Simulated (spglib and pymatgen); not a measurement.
# Rb₂GaSb₂ structure problem

Space group Pnma (No. 62); a = 15.5013 Å, b = 10.8678 Å, c = 9.3875 Å, α = β = γ = 90.00°

```
atom  site  symmetry       x       y       z
----  ----  --------  ------  ------  ------
Rb      8d         1  0.0175  0.5324  0.2747
Rb      8d         1  0.2298  0.0346  0.8959
Ga      4c       .m.  0.1803  0.2500  0.2237
Ga      4c       .m.  0.4065  0.2500  0.3999
Sb      4c       .m.  0.1955  0.7500  0.1171
Sb      4c       .m.  0.1371  0.2500  0.4910
Sb      4c       .m.  0.3444  0.2500  0.1452
Sb      4c       .m.  0.0659  0.2500  0.0174
```

Primitive lattice vectors (Å):
```
15.5013   0.0000   0.0000
 0.0000  10.8678   0.0000
 0.0000   0.0000   9.3875
```

**Question.** Compute the reciprocal basis b1, b2, b3 (a_i·b_j = 2π δ_ij).

**Answer.** rows in 1/Å:
```
0.4053  0.0000  0.0000
0.0000  0.5781  0.0000
0.0000  0.0000  0.6693
```

Zone volume 0.1568 Å⁻³.

**Question.** Reduce the Γ-centred 3×4×5 Monkhorst–Pack mesh by symmetry and time reversal: how many points are left?

**Answer.** 18 of 60.

Structure: Materials Project mp-29371, relaxed with DFT. (spglib and pymatgen; tolerance 0.01 Å.)
